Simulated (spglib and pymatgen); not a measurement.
Film: BiSCl, Pnma (No. 62), a = 7.8280 Å, b = 3.9955 Å, c = 10.3947 Å, α = β = γ = 90.00°.

Substrate: Cu, Fm-3m (No. 225), a = b = c = 3.5774 Å, α = β = γ = 90.00°; face (110).

**Question.** How well do low-index faces of BiSCl match Cu (110)? Give a small common cell within about 3 % in length and 1 % in angle.

**Answer.** Several could match; the one computed here: lattice matching after Zur and McGill, cells up to 250 Å², about 3 % in length and 1 % in angle, strain as put on the film; geometry alone, chemistry at the interface ignored.

```csv
film face,film meshes,substrate meshes,area (Å²),side 1 (Å),side 2 (Å),angle (°),strain 1 (%),strain 2 (%)
(100),none,–,–,–,–,–,–,–
(010),none,–,–,–,–,–,–,–
(001),4,14,126.7,8.76,14.53,84.2,-0.3,+1.5
(110),2,20,181.0,10.12,17.89,90.0,-2.7,+1.8
```

Cu: Coordinates from mp-30 of the Materials Project (computed, not measured).

The structure is the DFT-relaxed one (GGA, GGA+U or r2SCAN) of Materials Project entry mp-23318. (spglib and pymatgen; tolerance 0.01 Å.)
